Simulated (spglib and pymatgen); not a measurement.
```cif
data_Ba6Na2O18Ru4
_chemical_formula_sum 'Na2 Ba6 Ru4 O18'
_space_group_name_H-M_alt 'P63/mmc'
_space_group_IT_number 194
_space_group_name_Hall '-P 6c 2c'
_cell_length_a 5.94960
_cell_length_b 5.94960
_cell_length_c 14.72320
_cell_angle_alpha 90.000
_cell_angle_beta 90.000
_cell_angle_gamma 120.000
loop_
_atom_site_label
_atom_site_type_symbol
_atom_site_symmetry_multiplicity
_atom_site_Wyckoff_symbol
_atom_site_fract_x
_atom_site_fract_y
_atom_site_fract_z
_atom_site_occupancy
Na1 Na 2 a 0.00000 0.00000 0.00000 1
Ba1 Ba 4 f 0.66667 0.33333 0.09225 1
Ba2 Ba 2 b 0.00000 0.00000 0.25000 1
Ru1 Ru 4 f 0.33333 0.66667 0.15512 1
O1 O 12 k 0.17722 0.35445 0.09007 1
O2 O 6 h 0.03432 0.51716 0.25000 1
```

**Question.** Decompose the zone-centre vibrations into irreducible representations and say which are IR or Raman active.

**Answer.** Point group 6/mmm, 30 atoms in the primitive cell, 90 modes. Γ = 5A1g + 2A2g + 6B1g + B2g + 6E1g + 8E2g + A1u + 7A2u + 2B1u + 6B2u + 9E1u + 7E2u. Acoustic: A2u + E1u. IR active: 6A2u + 8E1u. Raman active: 5A1g + 6E1g + 8E2g. Silent: 2A2g + 6B1g + B2g + A1u + 2B1u + 6B2u + 7E2u. (Labels as in phonopy's character tables, standard setting.)

**Question.** Which tensor components does the point group allow?

**Answer.** 
```
Property                                                                               Result
------------------------  -------------------------------------------------------------------
Point group                                                                             6/mmm
Centre of inversion                                                                       yes
Chiral (Sohncke) group                                                                     no
Spontaneous polarisation                                                            forbidden
Dielectric tensor                                       2 independent; non-zero ε11, ε22, ε33
Piezoelectric tensor                                                                 all zero
Elastic tensor            5 independent; non-zero C11, C12, C13, C22, C23, C33, C44, C55, C66
```

(Cartesian frame: a along x, b in the xy plane; Voigt indices.)

Coordinates from mp-542123 of the Materials Project (computed, not measured). Worked out with spglib and pymatgen to 0.01 Å.
